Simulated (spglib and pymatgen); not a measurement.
The cell below is in an arbitrary setting: basis, origin, orientation and order of atoms are not standard.

```
CELL_PARAMETERS angstrom
     -4.07161     7.32862    -3.40736
     12.22161     8.72804    -1.51323
      2.79531    -4.36049    -0.70126
ATOMIC_POSITIONS crystal
  Al 0.38911 0.80387 0.56119
  Al 0.08972 0.30402 0.79144
  Al 0.72742 0.80402 0.56684
  Al 0.75721 0.30387 0.79739
  H  0.13706 0.68570 0.38918
  H  0.00141 0.89043 0.69655
  H  0.14759 0.39043 0.48891
  H  0.51156 0.17495 0.26367
  H  0.80610 0.67495 0.35275
  H  0.79534 0.18570 0.20574
  H  0.46088 0.68013 0.31863
  H  0.19528 0.18013 0.28743
  O  0.94096 0.53699 0.70439
  O  0.41052 0.52176 0.71534
  O  0.47273 0.53799 0.30393
  O  0.00519 0.87843 0.88367
  O  0.36397 0.03799 0.58641
  O  0.39245 0.88166 0.87580
  O  0.43274 0.03699 0.18795
  O  0.08080 0.24069 0.07897
  O  0.61737 0.88125 0.71431
  O  0.90658 0.02176 0.20746
  O  0.49430 0.74069 0.40597
  O  0.75497 0.38125 0.48951
  O  0.86181 0.23869 0.25147
  O  0.47227 0.23965 0.24955
  O  0.10481 0.73869 0.23747
  O  0.36815 0.38166 0.32720
  O  0.71623 0.73965 0.23747
  O  0.97625 0.37843 0.32579
  Si 0.58697 0.99042 0.68034
  Si 0.27256 0.99144 0.70924
  Si 0.64937 0.49042 0.30514
  Si 0.30504 0.49144 0.27420
```

Question: What is the symmetry of this crystal? Give space group, standard cell and sites.

Answer: Monoclinic, point group m, Pearson symbol mS68; the primitive cell holds 34 atoms. Sites, in one of the equivalent choices of origin:

Space group Cc (No. 9); a = 9.050 Å, b = 5.233 Å, c = 14.903 Å, α = 90.00°, β = 99.21°, γ = 90.00°

| atom | site | symmetry | x | y | z |
|---|---|---|---|---|---|
| Al | 4a | 1 | 0.3328 | 0.0659 | 0.5020 |
| Al | 4a | 1 | 0.1684 | 0.4312 | 0.0021 |
| Si | 4a | 1 | 0.0644 | 0.2812 | 0.1885 |
| Si | 4a | 1 | 0.2360 | 0.2338 | 0.6896 |
| H | 4a | 1 | 0.4207 | 0.3231 | 0.0886 |
| H | 4a | 1 | 0.1077 | 0.0791 | 0.8838 |
| H | 4a | 1 | 0.2896 | 0.3973 | 0.3731 |
| H | 4a | 1 | 0.4640 | 0.1172 | 0.8783 |
| O | 4a | 1 | 0.1361 | 0.0020 | 0.2199 |
| O | 4a | 1 | 0.1796 | 0.5041 | 0.2351 |
| O | 4a | 1 | 0.4121 | 0.1956 | 0.7361 |
| O | 4a | 1 | 0.0232 | 0.3188 | 0.0794 |
| O | 4a | 1 | 0.2177 | 0.7378 | 0.0798 |
| O | 4a | 1 | 0.3249 | 0.2355 | 0.0766 |
| O | 4a | 1 | 0.1778 | 0.1285 | 0.9368 |
| O | 4a | 1 | 0.2897 | 0.3720 | 0.4378 |
| O | 4a | 1 | 0.4840 | 0.0433 | 0.9388 |

The structure is the DFT-relaxed one (GGA, GGA+U or r2SCAN) of Materials Project entry mp-1198588. Analysis: spglib and pymatgen, 0.01 Å.
